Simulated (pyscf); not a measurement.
PySCF, gas phase, ωB97X-D3(BJ)/def2-SVP geometries.

Question: For H₃Sn–SnH₃ + hydrogen chloride (HCl) → Cl–SnH₃ + SnH₄, a four-centre exchange (singlet surface; Sn–Sn, Cl–H broken, Cl–Sn, H–Sn formed), PBE/def2-TZVP gives ΔE‡ = 131.8 kJ/mol and ΔE = -23.5 kJ/mol (zero: the separated reactants). In which direction and how far do r²SCAN/def2-TZVP, B3LYP-D3(BJ)/def2-TZVP, ωB97M-D3(BJ)/def2-TZVP move these?

Answer: r²SCAN: ΔE‡ = 137.0 kJ/mol, ΔE = -29.4 kJ/mol; B3LYP-D3(BJ): ΔE‡ = 146.0 kJ/mol, ΔE = -28.4 kJ/mol; ωB97M-D3(BJ): ΔE‡ = 165.3 kJ/mol, ΔE = -31.0 kJ/mol. PBE's barrier lies under all of them, by 5.2 to 33.5 kJ/mol. Its reaction energy lies over all of them, by 4.9 to 7.5 kJ/mol. At the saddle there is also a short H–Sn contact that neither side keeps. The same reactants have a lower exit, to Cl–SnH₂–SnH₃ + H₂ (barrier +128.4 kJ/mol at ωB97M-D3(BJ)/def2-TZVP, against +165.3 kJ/mol here). This is the saddle that the search found; another between the same sides may lie lower. Elements past Kr carry the def2 core potentials, without spin-orbit coupling.
